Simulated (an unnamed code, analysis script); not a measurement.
**CrB2: spin spirals and exchange**

Aim: the energy of CrB2 as its moments wind into spirals of wavevector q.

Program: the unnamed code. Level of theory: PBE, PAW set soft_2. Results are calculated unless marked as measured.

Most raw output is cut from this account.

## Step 1: The starting structure

The structure is hexagonal, space group P6/mmm (No. 191). The conventional cell has a = 2.970 Å, b = 2.970 Å, c = 3.070 Å, α = 90.00°, β = 90.00°, γ = 120.00°. Cr has 12 B at 2.30 Å nearest. B has 3 B at 1.71 Å and 6 Cr at 2.30 Å nearest. Farther neighbours are not listed.

As a file:

```cif
data_structure
_symmetry_space_group_name_H-M 'P 1'
_symmetry_Int_Tables_number 1
_cell_length_a 2.9700
_cell_length_b 2.9700
_cell_length_c 3.0700
_cell_angle_alpha 90.000
_cell_angle_beta 90.000
_cell_angle_gamma 120.000
_cell_volume 23.45
loop_
_atom_site_label
_atom_site_type_symbol
_atom_site_fract_x
_atom_site_fract_y
_atom_site_fract_z
_atom_site_occupancy
Cr1 Cr 0.00000 0.00000 0.00000 1
B2 B 0.33333 0.66667 0.50000 1
B3 B 0.66667 0.33333 0.50000 1
```

## Step 2: Two spin channels first

First a free collinear run, to see which state the typed moments lead to.

The input, input.yaml:

```yaml
crystal:
  lattice:
    - [2.97, 0.0, 0.0]
    - [-1.485, 2.5720954492, 0.0]
    - [0.0, 0.0, 3.07]
  atoms:
    - { symbol: Cr, position: [0.0, 0.0, 0.0], spin: 2.5 }
    - { symbol: B, position: [0.3333333333, 0.6666666667, 0.5] }
    - { symbol: B, position: [0.6666666667, 0.3333333333, 0.5] }
magnetization:
  spin_polarized: true
kpoints:
  mp_grid: { grid: [10, 10, 10] }
hamiltonian:
  xc: pbe
scf:
  occupations: { method: fermi_dirac, width: 0.05 }
  max_iter: 120
  convergence: { dr2_threshold: 1.0e-08 }
output:
  write_density: true
  write_potential: true
  elf: true
  volumetric_format: npy
```

Started as:

```console
$ dft run input.yaml --threads 1 --pin off --max-ram 2560MiB --backend cpu --events-out ev --progress --plain --runs-dir out
```

Run time: 5.7 s. Hardware: 1 thread of Arm Neoverse V2, shared host; peak memory 0.32 GiB.

Spin moment in the atom's sphere by atom:

```csv
atom,spin moment in the atom's sphere (μB)
Cr1,1.17
B2,-0.01
B3,-0.01
```

Tables count atoms from 1; parts of the log count from 0.

The run ends ferromagnetic, with a net moment of 1.24 μB a cell. With one Cr atom carrying the moment, parallel order of its images is forced by the cell, not found.

Spin density in the ab plane at fractional z = 0.500, with atoms of B within 0.2 Å of it.

Ten even steps from '0' (-5.93 × 1e-3 e/Å³) to '9' (8.57 × 1e-3 e/Å³):
```
863100000001368
532000000012356
310000000002233
100001100001221
000012100000010
000011000000000
000000000000000
000000000000000
000000000011000
001000000121000
112210000110000
333220000000001
565321000000023
886310000000136
985310000001358
```
Columns run along a (3.0 Å), rows up along b (3.0 Å). Atoms in or near the plane, at fractional coordinates: B at (0.33, 0.67), B at (0.67, 0.33).

Valence density in the ab plane at fractional z = 0.500, with atoms of B within 0.2 Å of it. It is the smooth field of the valence electrons, not physical close to the nuclei.

Values in e/Å³, 15 rows by 15 columns:
```
0.21 0.23 0.29 0.38 0.51 0.67 0.81 0.87 0.81 0.67 0.51 0.38 0.29 0.23 0.21
0.25 0.29 0.36 0.48 0.63 0.78 0.86 0.86 0.78 0.63 0.48 0.36 0.29 0.25 0.23
0.32 0.38 0.48 0.62 0.73 0.74 0.71 0.74 0.73 0.62 0.48 0.38 0.32 0.29 0.29
0.43 0.51 0.63 0.73 0.65 0.44 0.44 0.65 0.73 0.63 0.51 0.43 0.38 0.36 0.38
0.57 0.67 0.78 0.74 0.44 0.23 0.44 0.74 0.78 0.67 0.57 0.51 0.48 0.48 0.51
0.72 0.81 0.86 0.71 0.44 0.44 0.71 0.86 0.81 0.72 0.67 0.63 0.62 0.63 0.67
0.83 0.87 0.86 0.74 0.65 0.74 0.86 0.87 0.83 0.81 0.78 0.73 0.73 0.78 0.81
0.83 0.81 0.78 0.73 0.73 0.78 0.81 0.83 0.87 0.86 0.74 0.65 0.74 0.86 0.87
0.72 0.67 0.63 0.62 0.63 0.67 0.72 0.81 0.86 0.71 0.44 0.44 0.71 0.86 0.81
0.57 0.51 0.48 0.48 0.51 0.57 0.67 0.78 0.74 0.44 0.23 0.44 0.74 0.78 0.67
0.43 0.38 0.36 0.38 0.43 0.51 0.63 0.73 0.65 0.44 0.44 0.65 0.73 0.63 0.51
0.32 0.29 0.29 0.32 0.38 0.48 0.62 0.73 0.74 0.71 0.74 0.73 0.62 0.48 0.38
0.25 0.23 0.25 0.29 0.36 0.48 0.63 0.78 0.86 0.86 0.78 0.63 0.48 0.36 0.29
0.21 0.21 0.23 0.29 0.38 0.51 0.67 0.81 0.87 0.81 0.67 0.51 0.38 0.29 0.23
0.20 0.21 0.25 0.32 0.43 0.57 0.72 0.83 0.83 0.72 0.57 0.43 0.32 0.25 0.21
```
Columns run along a (3.0 Å), rows up along b (3.0 Å). Atoms in or near the plane, at fractional coordinates: B at (0.33, 0.67), B at (0.67, 0.33).

ELF in the ab plane at fractional z = 0.500, with atoms of B within 0.2 Å of it. It is the smooth field of the valence electrons, not physical close to the nuclei.

Ten even steps from '0' (0.00) to '9' (0.85):
```
123578999875321
235677667765322
456642124665433
677410014776555
887200027887667
996100269987678
996212699974479
997447999621269
987678996200169
876678872000278
655567741001477
433456642124665
222356776677653
112357899987532
112468999986421
```
Columns run along a (3.0 Å), rows up along b (3.0 Å). Atoms in or near the plane, at fractional coordinates: B at (0.33, 0.67), B at (0.67, 0.33).

## Step 3: The same state on a denser mesh

Levels at the Fermi energy are partly filled, so moments and energy differences can hang on the k-mesh, and the state is solved again on a denser one.

input.yaml, the sections that differ from step 2:

```yaml
crystal:
  lattice:
    - [2.97, 0.0, 0.0]
    - [-1.485, 2.5720954492, 0.0]
    - [0.0, 0.0, 3.07]
  atoms:
    - { symbol: Cr, position: [0.0, 0.0, 0.0], spin: 1.17 }
    - { symbol: B, position: [0.3333333333, 0.6666666667, 0.5] }
    - { symbol: B, position: [0.6666666667, 0.3333333333, 0.5] }
kpoints:
  mp_grid: { grid: [15, 15, 13] }
basis:
  ecutwfc: 420.0
checkpoint:
  read: start
  write: ck
  compress: false
  write_wavefunctions: false
  write_every: 100000
# magnetization, hamiltonian, scf: as in step 2
# output: removed
```

Started as:

```console
$ dft run input.yaml --threads 2 --pin off --max-ram 5120MiB --backend cpu --events-out ev --progress --plain --runs-dir out
```

Elapsed: 11 s, on 2 threads; peak memory 0.41 GiB; 20 s of CPU time.

Spin moment in the atom's sphere by atom:

```csv
atom,spin moment in the atom's sphere (μB)
Cr1,1.13
B2,-0.01
B3,-0.01
```

The run ends ferromagnetic, with a net moment of 1.19 μB a cell, against 1.24 μB on the first mesh.

Each spiral starts from these moments, tilted 90° from the rotation axis z (a flat spiral); sizes are free, while the program holds flat spirals in their plane. Spin–orbit coupling is switched off, so the energy does not depend on how the axis lies in the crystal. The folder named start holds the saved collinear state, from which each run begins.

The runs on spinors take the mesh 12×12×12.

## Step 4: q = (0, 0, 0)

The reference is the same input at q = 0, so that basis and exchange-correlation form match those at other q. Every q is chosen so that q/2 is a mesh vector: every spiral then samples the k-points of q = 0, and much mesh noise cancels.

input.yaml, the sections that differ from step 3:

```yaml
crystal:
  lattice:
    - [2.97, 0.0, 0.0]
    - [-1.485, 2.5720954492, 0.0]
    - [0.0, 0.0, 3.07]
  atoms:
    - { symbol: Cr, position: [0.0, 0.0, 0.0], spin: 1.13, spin_axis: [1.0, 0.0, 0.0] }
    - { symbol: B, position: [0.3333333333, 0.6666666667, 0.5] }
    - { symbol: B, position: [0.6666666667, 0.3333333333, 0.5] }
kpoints:
  mp_grid: { grid: [12, 12, 12] }
magnetization:
  noncollinear: true
  spin_spiral: { q: [0.0, 0.0, 0.0] }
checkpoint:
  read: start
# hamiltonian, scf, basis: as in step 3
```

Started as:

```console
$ dft run input.yaml --threads 1 --pin off --max-ram 2560MiB --backend cpu --events-out ev --progress --plain --runs-dir out
```

The job ended after 23 s (1 thread; peak memory 0.42 GiB).

The largest moment is 1.16 μB, against 1.13 μB in the collinear run.

## Step 5: q = (0, 0, 0.333)

Only q changes. The cell stays that of the crystal, since the generalised Bloch theorem carries the rotation from cell to cell.

Changes to input.yaml since step 4:

```diff
@@ -21,3 +21,3 @@
   noncollinear: true
-  spin_spiral: { q: [0.0, 0.0, 0.0] }
+  spin_spiral: { q: [0.0, 0.0, 0.33333333] }
 checkpoint:
```

Wall time 25 s (1 thread); peak memory 0.42 GiB.

The energy of the cell lies 25.2 meV above that at q = 0, and the largest moment is 1.20 μB against 1.16 μB.

## Step 6: q = (0, 0, 0.5)

Changes to input.yaml since step 5:

```diff
@@ -21,3 +21,3 @@
   noncollinear: true
-  spin_spiral: { q: [0.0, 0.0, 0.33333333] }
+  spin_spiral: { q: [0.0, 0.0, 0.5] }
 checkpoint:
```

Wall time 26 s (1 thread); peak memory 0.43 GiB.

The energy of the cell lies 27.4 meV above that at q = 0, and the largest moment is 1.36 μB against 1.16 μB.

## Step 7: q = (0.333, 0, 0)

Changes to input.yaml since step 6:

```diff
@@ -21,3 +21,3 @@
   noncollinear: true
-  spin_spiral: { q: [0.0, 0.0, 0.5] }
+  spin_spiral: { q: [0.33333333, 0.0, 0.0] }
 checkpoint:
```

Wall time 55 s (1 thread); peak memory 0.6 GiB.

The energy of the cell lies 36.8 meV below that at q = 0, and the largest moment is 1.21 μB against 1.16 μB.

## Step 8: q = (0.5, 0, 0)

Changes to input.yaml since step 7:

```diff
@@ -21,3 +21,3 @@
   noncollinear: true
-  spin_spiral: { q: [0.33333333, 0.0, 0.0] }
+  spin_spiral: { q: [0.5, 0.0, 0.0] }
 checkpoint:
```

Elapsed: 74 s, on 1 thread; peak memory 0.62 GiB.

The energy of the cell lies 43.7 meV below that at q = 0, and the largest moment is 1.24 μB against 1.16 μB.

The other 2 runs of this kind were made alike; their results stand in the table below.

## Step 9: Other settings

A test of how the program answers to a changed input.

Changes to input.yaml since step 8:

```diff
@@ -10,3 +10,3 @@
 kpoints:
-  mp_grid: { grid: [12, 12, 12] }
+  mp_grid: { grid: [0, 12, 12] }
 hamiltonian:
@@ -22,3 +22 @@
   spin_spiral: { q: [0.5, 0.0, 0.0] }
-checkpoint:
-  read: start
```

Started as:

```console
$ dft run input.yaml --threads 2 --pin off --max-ram 5120MiB --backend cpu --events-out ev --progress --plain --runs-dir out
```

The job ended after 0.03 s (2 threads; peak memory 0.05 GiB).

The run ended with an error.

The program's message: “Error: invalid value for `kpoints.mp_grid.grid`: each dimension must be in 1..=255”

The change that led to it: kpoints.mp_grid.grid = [0, 12, 12].

## Step 10: E(q)

```csv
q (reciprocal lattice),path length (1/Å),E(q) − E(0) (meV a magnetic atom),|m| Cr no. 1 (μB)
"(0, 0, 0)",0.000,0.00,1.16
"(0.333, 0, 0)",0.814,-36.76,1.21
"(0.5, 0, 0)",1.221,-43.71,1.24
"(0.333, 0.333, 0)",1.927,-48.17,1.24
"(0.167, 0.167, 0)",2.632,-31.38,1.22
"(0, 0, 0)",3.337,0.00,1.16
"(0, 0, 0.333)",4.019,25.23,1.20
"(0, 0, 0.5)",4.360,27.43,1.36
```

## Step 11: What came out

| Quantity | Value |
| --- | --- |
| lowest point of the path | q = (0.333, 0.333, 0), -48.2 meV a magnetic atom from q = 0 |
| highest point | 27.4 meV a magnetic atom |

What this shows: The state at q = (0.333, 0.333, 0) lies 48.2 meV a magnetic atom below the ferromagnetic start, so that start is not the lowest state. The moments change by at most 18 % from their size at q = 0, a modest change. No spin model is given, since a fit of a few shells misses single points by over 4 % of their range. The 7 spiral runs took 5.2 min of wall time, added up. Energies are free energies at a smearing of 0.05 eV, and with partly filled levels differences shift, at times strongly, as the smearing goes to zero.

[Logs and program files are shortened in this print: banners, set-up blocks, solver, clock and traceback lines can be left out without a mark of their own.]

[Logs are printed without paths, hosts, clocks, repeated set-up lines and the standing remarks that a program may print on its own settings, such as how far it seeks lower states.]

[Hosts, paths, dates, database ids (printed as entryN), source tags and the programs' standing remarks are cut or masked in the printed files.]
